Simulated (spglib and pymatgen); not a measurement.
```cif
data_Al4La3Si6
_chemical_formula_sum 'La3 Al4 Si6'
_space_group_name_H-M_alt 'P-3m1'
_space_group_IT_number 164
_space_group_name_Hall '-P 3 2"'
_cell_length_a 4.18880
_cell_length_b 4.18880
_cell_length_c 18.56837
_cell_angle_alpha 90.000
_cell_angle_beta 90.000
_cell_angle_gamma 120.000
loop_
_atom_site_label
_atom_site_type_symbol
_atom_site_symmetry_multiplicity
_atom_site_Wyckoff_symbol
_atom_site_fract_x
_atom_site_fract_y
_atom_site_fract_z
_atom_site_occupancy
La1 La 2 c 0.00000 0.00000 0.11340 1
La2 La 1 b 0.00000 0.00000 0.50000 1
Al1 Al 2 d 0.66667 0.33333 0.25925 1
Al2 Al 2 d 0.33333 0.66667 0.35934 1
Si1 Si 2 d 0.66667 0.33333 0.39563 1
Si2 Si 2 d 0.66667 0.33333 0.00307 1
Si3 Si 2 d 0.33333 0.66667 0.22258 1
```

### Question
What layers does a cut along (110) meet, and what is the surface unit cell?

### Answer
Surface mesh 7.255 Å × 18.568 Å, angle 90.0°, area 134.72 Å². The stacking repeats (up to a lateral shift) every 2.094 Å. Layers (atoms within 0.1 Å grouped), per mesh:

```json
[
 {"layer": "1", "height (Å)": "0.00", "atoms": "La3 Al4 Si6", "gap to next (Å)": "2.09"}
]
```

Structure: Materials Project mp-1211155, relaxed with DFT. Analysis: spglib and pymatgen, 0.01 Å.
